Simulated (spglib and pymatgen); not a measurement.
**YbMn₂₈: a form to analyse**

Data:

```
CELL_PARAMETERS angstrom
     -4.35520     4.35520     4.35520
      4.35520    -4.35520     4.35520
      4.35520     4.35520    -4.35520
ATOMIC_POSITIONS crystal
  Yb 0.00000 0.00000 0.00000
  Mn 0.62602 0.00000 0.00000
  Mn 0.00000 0.00000 0.62602
  Mn 0.00000 0.62602 0.00000
  Mn 0.37398 0.37398 0.37398
  Mn 0.39271 0.67825 0.00000
  Mn 0.32175 0.32175 0.71446
  Mn 0.67825 0.39271 0.00000
  Mn 0.60729 0.60729 0.28554
  Mn 0.00000 0.39271 0.67825
  Mn 0.71446 0.32175 0.32175
  Mn 0.00000 0.67825 0.39271
  Mn 0.28554 0.60729 0.60729
  Mn 0.67825 0.00000 0.39271
  Mn 0.32175 0.71446 0.32175
  Mn 0.39271 0.00000 0.67825
  Mn 0.60729 0.28554 0.60729
  Mn 0.37741 0.19863 0.00000
  Mn 0.80137 0.80137 0.17878
  Mn 0.19863 0.37741 0.00000
  Mn 0.62259 0.62259 0.82122
  Mn 0.00000 0.37741 0.19863
  Mn 0.17878 0.80137 0.80137
  Mn 0.00000 0.19863 0.37741
  Mn 0.82122 0.62259 0.62259
  Mn 0.19863 0.00000 0.37741
  Mn 0.80137 0.17878 0.80137
  Mn 0.37741 0.00000 0.19863
  Mn 0.62259 0.82122 0.62259
```

Q: Find the space group, the conventional cell and the occupied Wyckoff positions.

A: Cubic, point group -43m, Pearson symbol cI58; the primitive cell holds 29 atoms. Sites, in one of the equivalent choices of origin:

Space group I-43m (No. 217); a = b = c = 8.7104 Å, α = β = γ = 90.00°

```tsv
atom	site	symmetry	x	y	z
Yb	2a	-43m	0.0000	0.0000	0.0000
Mn	8c	.3m	0.1870	0.1870	0.1870
Mn	24g	..m	0.1428	0.1428	0.4645
Mn	24g	..m	0.0894	0.0894	0.7120
```

The structure is the DFT-relaxed one (GGA, GGA+U or r2SCAN) of Materials Project entry mp-1194487. Analysis: spglib and pymatgen, 0.01 Å.
